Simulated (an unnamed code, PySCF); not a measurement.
Gas-phase reaction (SMILES): [CH3][Ge]([CH3])([CH3])[I] -> [CH3] (CH3) + [CH3][Ge]([CH3])[I]; the C-Ge bond at the site shown breaks (other sites are not compared here).

Structures are relaxed separately at B3LYP-D3(BJ)/def2-TZVP in the unnamed code. Cores are frozen in the correlated levels unless marked. UHF or UKS for open shells. No spin-orbit coupling. The frozen core is the preceding noble-gas configuration, with the filled d and f shells of earlier blocks. Past Kr the def2 sets carry scalar-relativistic core potentials. CBS marks a two-point X^-3 extrapolation of the correlation energy; Hartree-Fock from the larger set. Thermal terms are rigid-rotor harmonic-oscillator values from B3LYP-D3(BJ) frequencies (unnamed code or PySCF) at 298.15 K and 1 atm. 1 Eh = 627.5095 kcal/mol.

```json
[
 {"species": "[CH3][Ge]([CH3])([CH3])[I]", "E, CCSD(T)/CBS(def2-TZVPP,def2-QZVPP) (unnamed code) (Eh)": "-2492.02853", "E, PBE/def2-TZVPD (unnamed code) (Eh)": "-2494.05810", "H - E (Eh)": "0.12096"},
 {"species": "[CH3] (CH3)", "E, CCSD(T)/CBS(def2-TZVPP,def2-QZVPP) (unnamed code) (Eh)": "-39.77913", "E, PBE/def2-TZVPD (unnamed code) (Eh)": "-39.78820", "H - E (Eh)": "0.03371"},
 {"species": "[CH3][Ge]([CH3])[I]", "E, CCSD(T)/CBS(def2-TZVPP,def2-QZVPP) (unnamed code) (Eh)": "-2452.11599", "E, PBE/def2-TZVPD (unnamed code) (Eh)": "-2454.14574", "H - E (Eh)": "0.08133"}
]
```

Task: Work out ΔE and ΔH at 298.15 K at the first level, then ΔH at the second.

Result: 
1. ΔE = [(-39.77913) + (-2452.11599)] - [(-2492.02853)] = 0.13341 Eh = 83.7 kcal/mol at CCSD(T)/CBS(def2-TZVPP,def2-QZVPP).
2. The terms H - E add up to -0.00592 Eh, so ΔH = (0.13341 + (-0.00592))×627.5095 = 80.0 kcal/mol.
3. At PBE/def2-TZVPD the same steps give ΔE = 77.9 and ΔH = 74.2 kcal/mol, a shift of -5.8 from the first level.
4. These values are not checked against measurement here, since the tables used lack a sound gas-phase enthalpy of formation for at least one species.
